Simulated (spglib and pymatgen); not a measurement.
**Y(Al$_{5}$Ru)$_{2}$ in Cmcm**

Space group Cmcm (No. 63); a = 9.0211 Å, b = 10.1997 Å, c = 9.0755 Å, α = 90.00°, β = 90.00°, γ = 90.00°

| atom | site | symmetry | x | y | z |
|---|---|---|---|---|---|
| Y | 4c | m2m | 0.0000 | 0.1270 | 0.7500 |
| Al | 8f | m.. | 0.0000 | 0.6233 | 0.0498 |
| Al | 8e | 2.. | 0.2268 | 0.0000 | 0.0000 |
| Al | 8f | m.. | 0.0000 | 0.1581 | 0.1005 |
| Al | 8g | ..m | 0.2753 | 0.1353 | 0.2500 |
| Al | 8g | ..m | 0.1499 | 0.3692 | 0.2500 |
| Ru | 8d | -1 | 0.2500 | 0.2500 | 0.0000 |

Question: Do the factor-group analysis of the Γ-point phonons.

Answer: Point group mmm, 26 atoms in the primitive cell, 78 modes. Γ = 10Ag + 9B1g + 6B2g + 8B3g + 8Au + 12B1u + 14B2u + 11B3u. Acoustic: B1u + B2u + B3u. IR active: 11B1u + 13B2u + 10B3u. Raman active: 10Ag + 9B1g + 6B2g + 8B3g. Silent: 8Au. (Labels as in phonopy's character tables, standard setting.)

Structure: Materials Project mp-1207698, relaxed with DFT. By spglib and pymatgen, symprec 0.01 Å.
